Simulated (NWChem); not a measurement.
C₂H₅FOSi; SMILES F[C@H]([SiH3])C=O

```xyz
10

O      0.8123     1.9885    -0.0389
C     -0.2010     1.3851     0.1877
C     -0.5136     0.0285    -0.3818
F     -1.7397    -0.3977     0.0856
Si     0.8266    -1.2780     0.0589
H     -1.0074     1.7782     0.8617
H     -0.5582     0.1235    -1.4839
H      0.3489    -2.5959    -0.4469
H      0.9783    -1.3235     1.5413
H      2.1116    -0.8996    -0.5911
```
Atoms are numbered in this order, from 1.

Results from NWChem. Pople sets run with spherical d functions. All runs use the structure optimised with PBE0/def2-SVP.

Q: Taking PBE/6-311++G** as the yardstick, which of these has the fewest basis functions while keeping “dipole (D)” within 0.05 D of it: PBE/STO-3G; PBE/6-31G*; PBE/6-31+G*; PBE/3-21G; PBE/6-311G**?

A: PBE/6-31+G* (a larger set in the list lies outside the tolerance).
```tsv
level	basis functions	dipole (D)	relative time (rough)
PBE/STO-3G	34	1.07	1
PBE/3-21G	59	1.07	1
PBE/6-31G*	84	1.21	5
PBE/6-31+G*	104	1.32	7
PBE/6-311G**	128	1.21	7
PBE/6-311++G**	153	1.33	20
```

The yardstick is one finite set, not the basis-set limit.
